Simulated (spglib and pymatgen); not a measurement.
Space group P6₃/mmc (No. 194); a = b = 5.123 Å, c = 7.844 Å, α = β = 90.00°, γ = 120.00°

```csv
atom,site,symmetry,x,y,z
Ti,4f,3m.,0.3333,0.6667,0.0665
Al,6h,mm2,0.3363,0.1682,0.2500
Ni,2a,-3m.,0.0000,0.0000,0.0000
```

The cell is strained by -3 % along [010]; perpendicular directions and fractional coordinates are kept.

Task: Give the symmetry of the changed crystal and its independent sites.

Result: Orthorhombic, point group mmm (order 8, from 24), Pearson symbol oS24. Geometry alone; nothing is said of energy. Sites in one of the equivalent settings:

Space group Cmcm (No. 63); a = 4.9689 Å, b = 8.8725 Å, c = 7.8444 Å, α = β = γ = 90.00°

| atom | site | symmetry | x | y | z |
|---|---|---|---|---|---|
| Ti | 8f | m.. | 0.0000 | 0.6667 | 0.0664 |
| Al | 8g | ..m | 0.2478 | 0.4159 | 0.2500 |
| Al | 4c | m2m | 0.0000 | 0.1682 | 0.2500 |
| Ni | 4a | 2/m.. | 0.0000 | 0.0000 | 0.0000 |

Coordinates from mp-1217248 of the Materials Project (computed, not measured). Worked out with spglib and pymatgen to 0.01 Å.
